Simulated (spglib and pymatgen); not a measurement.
A powder of CsKNa2Li12(SiO4)4 is tetragonal.

Simulated powder pattern, Cu Kα, λ = 1.54184 Å (kinematic, ideal powder, no thermal factors, no anomalous dispersion; the 18 strongest lines at most, above 1 %, up to 2θ = 90°):

```
2θ (°)  I/Imax (%)
------  ----------
11.23           15
15.91           40
22.58           90
25.28           44
27.74           14
32.14           30
36.05           64
37.88          100
42.96           18
46.09           16
51.91           27
54.65           12
57.30           14
59.87           21
66.03           32
69.59           20
76.48           12
80.96           13
```

Question: Assign Miller indices and find the cell.

Answer: Centring I, a = b = 11.141 Å, c = 6.431 Å, α = β = γ = 90.00°. Lines: 11.23° (110), 15.91° (200)+(101), 22.58° (211)+(121), 25.28° (130)+(310), 27.74° (002)+(301), 32.14° (202)+(400), 36.05° (240)+(420), 37.88° (312)+(132), 42.96° (341)+(501), 46.09° (213)+(422), 51.91° (620)+(260), 54.65° (442)+(451), 57.30° (004)+(631), 59.87° (262)+(343), 66.03° (552)+(172), 69.59° (244)+(424), 76.48° (822)+(215), 80.96° (264)+(624). The structure behind the pattern has space group I4/m (No. 87); the lines alone need not fix it.

The structure is the DFT-relaxed one (GGA, GGA+U or r2SCAN) of Materials Project entry mp-17718. By spglib and pymatgen, symprec 0.01 Å.
